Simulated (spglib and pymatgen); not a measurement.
```yaml
crystal:
  lattice:
    - [4.06181, 0.00000, 0.00000]
    - [0.00000, 4.06181, 0.00000]
    - [0.00000, 0.00000, 10.89974]
  atoms:
    - { symbol: Pr, position: [0.50000, 0.00000, 0.75185] }
    - { symbol: Pr, position: [0.00000, 0.50000, 0.24815] }
    - { symbol: Mn, position: [0.00000, 0.00000, 0.50000] }
    - { symbol: Mn, position: [0.00000, 0.00000, 0.00000] }
    - { symbol: Mn, position: [0.50000, 0.50000, 0.50000] }
    - { symbol: Co, position: [0.50000, 0.50000, 0.00000] }
    - { symbol: Ge, position: [0.00000, 0.50000, 0.87768] }
    - { symbol: Ge, position: [0.50000, 0.00000, 0.12232] }
    - { symbol: Ge, position: [0.50000, 0.00000, 0.37507] }
    - { symbol: Ge, position: [0.00000, 0.50000, 0.62493] }
```

Q: Compute the reciprocal basis b1, b2, b3 (a_i·b_j = 2π δ_ij).

A: rows in 1/Å:
```
1.5469  0.0000  0.0000
0.0000  1.5469  0.0000
0.0000  0.0000  0.5765
```

Zone volume 1.379 Å⁻³.

Q: Reduce the Γ-centred 6×6×2 Monkhorst–Pack mesh by symmetry and time reversal: how many points are left?

A: 20 of 72.

Coordinates from mp-1220027 of the Materials Project (computed, not measured). By spglib and pymatgen, symprec 0.01 Å.
